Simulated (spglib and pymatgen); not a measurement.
Space group Cm (No. 8); a = 13.921 Å, b = 4.172 Å, c = 7.308 Å, α = γ = 90.00°, β = 98.97°

```json
[
 {"atom": "Ga", "site": "2a", "symmetry": "m", "x": "0.0020", "y": "0.0000", "z": "0.0166"},
 {"atom": "Ga", "site": "2a", "symmetry": "m", "x": "0.2491", "y": "0.5000", "z": "0.2629"},
 {"atom": "Ga", "site": "2a", "symmetry": "m", "x": "0.0031", "y": "0.5000", "z": "0.4831"},
 {"atom": "Te", "site": "2a", "symmetry": "m", "x": "0.1909", "y": "0.5000", "z": "0.5814"},
 {"atom": "Te", "site": "2a", "symmetry": "m", "x": "0.4261", "y": "0.0000", "z": "0.8081"},
 {"atom": "Te", "site": "2a", "symmetry": "m", "x": "0.1953", "y": "0.0000", "z": "0.0337"},
 {"atom": "As", "site": "2a", "symmetry": "m", "x": "0.4335", "y": "0.5000", "z": "0.3143"}
]
```

Compute the powder pattern for Cu Kα radiation (λ = 1.54184 Å).

Simulated powder pattern, Cu Kα, λ = 1.54184 Å (kinematic, ideal powder, no thermal factors, no anomalous dispersion; the 30 strongest lines at most, above 1 %, up to 2θ = 90°):

| 2θ (°) | d (Å) | I/Imax (%) | hkl |
|---|---|---|---|
| 25.92 | 3.438 | 45 | (400) |
| 25.99 | 3.429 | 100 | (111) |
| 26.03 | 3.423 | 42 | (-2 0 2) |
| 29.69 | 3.009 | 6.8 | (202) |
| 30.28 | 2.951 | 12 | (-3 1 1) |
| 34.24 | 2.619 | 5.1 | (112) |
| 36.26 | 2.477 | 8.4 | (-3 1 2) |
| 42.85 | 2.110 | 43 | (511) |
| 43.00 | 2.103 | 39 | (-1 1 3) |
| 43.34 | 2.088 | 19 | (-6 0 2) |
| 43.38 | 2.086 | 22 | (020) |
| 50.38 | 1.811 | 8.1 | (602) |
| 50.49 | 1.808 | 12 | (313) |
| 50.58 | 1.805 | 7.3 | (004) |
| 51.17 | 1.785 | 14 | (-7 1 1) |
| 51.22 | 1.783 | 14 | (420) |
| 51.29 | 1.781 | 13 | (-2 2 2) |
| 51.30 | 1.781 | 13 | (-5 1 3) |
| 61.66 | 1.504 | 6.1 | (404) |
| 62.99 | 1.476 | 12 | (-6 2 2) |
| 68.52 | 1.369 | 4.5 | (911) |
| 68.62 | 1.368 | 6.3 | (622) |
| 68.78 | 1.365 | 5.7 | (024) |
| 69.36 | 1.355 | 6.0 | (131) |
| 78.37 | 1.220 | 6.0 | (424) |
| 79.08 | 1.211 | 5.7 | (-11 1 1) |
| 79.24 | 1.209 | 6.8 | (531) |
| 79.34 | 1.208 | 6.3 | (-1 3 3) |
| 79.39 | 1.207 | 4.5 | (-7 1 5) |
| 85.47 | 1.136 | 5.0 | (-5 3 3)+(-8 2 4) |

Coordinates from mp-1224881 of the Materials Project (computed, not measured). Analysis: spglib and pymatgen, 0.01 Å.
